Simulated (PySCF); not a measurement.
Gas-phase reaction: CH2NH + C3H6 (propylene) → CH3CN + C2H6

Computed with PySCF and rigid-rotor harmonic-oscillator thermochemistry at 1 bar. † marks an energy on the PBE0/def2-TZVP geometry and frequencies. MP2 and CCSD(T) freeze the core. All species are closed-shell singlets. B3LYP is the form with VWN-RPA correlation. CH2NH: computed as isolated molecules; such fragments, hydroxides, amides, oligomers or adducts are transient or little studied in the gas. MP2 isn't extrapolated to the basis-set limit; its ΔH°(298 K) is -149.7 kJ in def2-SVP and -138.2 kJ in def2-TZVPP. CCSD(T) isn't extrapolated to the basis-set limit; its ΔH°(298 K) is -129.3 kJ in def2-SVP and -121.3 kJ in def2-TZVPP. The harmonic model lacks anharmonicity and excited electronic states, which grow with temperature; levels with a mode under 35 cm⁻¹ are left out. Internal rotation in C3H6 (propylene), C2H6 is treated as a harmonic vibration of one conformer, which makes the entropy rough.

| level | ΔE electronic, kJ | ΔH°(298 K), kJ | ΔS°(298 K), J/K | ΔG°(1400 K), kJ |
|---|---|---|---|---|
| B3LYP/def2-TZVP† | -117 | -116 | -22 | -86 |
| CCSD(T)/def2-SVP† | -130 | -129 | -22 | -99 |
| CCSD(T)/def2-TZVPP† | -122 | -121 | -22 | -91 |
| MP2/def2-TZVPP† | -139 | -138 | -22 | -108 |
| ωB97X-V/def2-TZVP† | -124 | -123 | -22 | -92 |
ΔH° is lowest at MP2/def2-TZVPP† and highest at B3LYP/def2-TZVP†. No reference value is set beside these.
